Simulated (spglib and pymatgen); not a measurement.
Space group Fm-3m (No. 225); a = 8.5973 Å, b = 8.5973 Å, c = 8.5973 Å, α = 90.00°, β = 90.00°, γ = 90.00°

| atom | site | symmetry | x | y | z |
|---|---|---|---|---|---|
| Ba | 8c | -43m | 0.2500 | 0.2500 | 0.2500 |
| Gd | 4b | m-3m | 0.5000 | 0.5000 | 0.5000 |
| Ta | 4a | m-3m | 0.0000 | 0.0000 | 0.0000 |
| O | 24e | 4m.m | 0.0000 | 0.0000 | 0.2341 |

### Question
List the strongest reflections for Co Kα radiation (λ = 1.79026 Å).

### Answer
Simulated powder pattern, Co Kα, λ = 1.79026 Å (kinematic, ideal powder, no thermal factors, no anomalous dispersion; the 30 strongest lines at most, above 1 %, up to 2θ = 90°):

```json
[
 {"2θ (°)": "24.04", "d (Å)": "4.299", "I/Imax (%)": "4.3", "hkl": "(200)"},
 {"2θ (°)": "34.25", "d (Å)": "3.040", "I/Imax (%)": "100", "hkl": "(220)"},
 {"2θ (°)": "49.22", "d (Å)": "2.149", "I/Imax (%)": "28", "hkl": "(400)"},
 {"2θ (°)": "55.50", "d (Å)": "1.922", "I/Imax (%)": "1.8", "hkl": "(420)"},
 {"2θ (°)": "61.34", "d (Å)": "1.755", "I/Imax (%)": "40", "hkl": "(422)"},
 {"2θ (°)": "72.17", "d (Å)": "1.520", "I/Imax (%)": "18", "hkl": "(440)"},
 {"2θ (°)": "82.37", "d (Å)": "1.359", "I/Imax (%)": "19", "hkl": "(620)"}
]
```

Structure: Materials Project mp-1205547, relaxed with DFT. By spglib and pymatgen, symprec 0.01 Å.
